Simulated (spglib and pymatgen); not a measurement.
Space group P6₃mc (No. 186); a = b = 3.3087 Å, c = 21.8276 Å, α = β = 90.00°, γ = 120.00°

| atom | site | symmetry | x | y | z |
|---|---|---|---|---|---|
| Al | 2a | 3m. | 0.0000 | 0.0000 | 0.1590 |
| Al | 2b | 3m. | 0.3333 | 0.6667 | 0.0447 |
| Al | 2b | 3m. | 0.3333 | 0.6667 | 0.2624 |
| Al | 2b | 3m. | 0.3333 | 0.6667 | 0.4528 |
| Al | 2a | 3m. | 0.0000 | 0.0000 | 0.3475 |
| C | 2a | 3m. | 0.0000 | 0.0000 | 0.2489 |
| C | 2b | 3m. | 0.3333 | 0.6667 | 0.3658 |
| C | 2a | 3m. | 0.0000 | 0.0000 | 0.0023 |
| N | 2b | 3m. | 0.3333 | 0.6667 | 0.1297 |

Question: What layers does a cut along (100) meet, and what is the surface unit cell?

Answer: Surface mesh 3.309 Å × 21.828 Å, angle 90.0°, area 72.22 Å². The stacking repeats (up to a lateral shift) every 2.865 Å. Layers (atoms within 0.1 Å grouped), per mesh:

| layer | height (Å) | atoms | gap to next (Å) |
|---|---|---|---|
| 1 | 0.00 | Al4 C4 | 0.96 |
| 2 | 0.96 | Al3 C N | 0.96 |
| 3 | 1.91 | Al3 C N | 0.96 |

The structure is the DFT-relaxed one (GGA, GGA+U or r2SCAN) of Materials Project entry mp-570079. Analysis: spglib and pymatgen, 0.01 Å.
